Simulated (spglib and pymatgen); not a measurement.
Hf₅CuSn₃: a form to analyse

A powder of Hf5CuSn3 is hexagonal.

Simulated powder pattern, Cu Kα, λ = 1.54184 Å (kinematic, ideal powder, no thermal factors, no anomalous dispersion; the 18 strongest lines at most, above 1 %, up to 2θ = 90°):

```
2θ (°)  I/Imax (%)
------  ----------
30.87          9.7
32.06           17
33.22          8.7
35.70           80
36.50           74
37.53          100
47.05           12
53.35           28
56.59           16
57.15          8.8
58.08           20
59.35           12
64.32          9.7
66.37           11
73.19           11
74.50          7.0
76.27           17
89.67          7.1
```

**Question.** What lattice and cell parameters give these lines?

**Answer.** Centring P, a = b = 8.5286 Å, c = 5.7936 Å, α = β = 90.00°, γ = 120.00°. Lines: 30.87° (0002), 32.06° (2 1 -3 0), 33.22° (1 0 -1 2), 35.70° (2 1 -3 1), 36.50° (3 0 -3 0), 37.53° (1 1 -2 2), 47.05° (3 1 -4 1), 53.35° (2 2 -4 2), 56.59° (3 2 -5 1), 57.15° (4 1 -5 0), 58.08° (2 1 -3 3), 59.35° (4 0 -4 2), 64.32° (0004), 66.37° (4 1 -5 2), 73.19° (5 1 -6 1), 74.50° (3 2 -5 3), 76.27° (3 0 -3 4), 89.67° (5 1 -6 3). The structure behind the pattern has space group P6₃/mcm (No. 193); the lines alone need not fix it.

Coordinates from mp-31469 of the Materials Project (computed, not measured). Analysis: spglib and pymatgen, 0.01 Å.
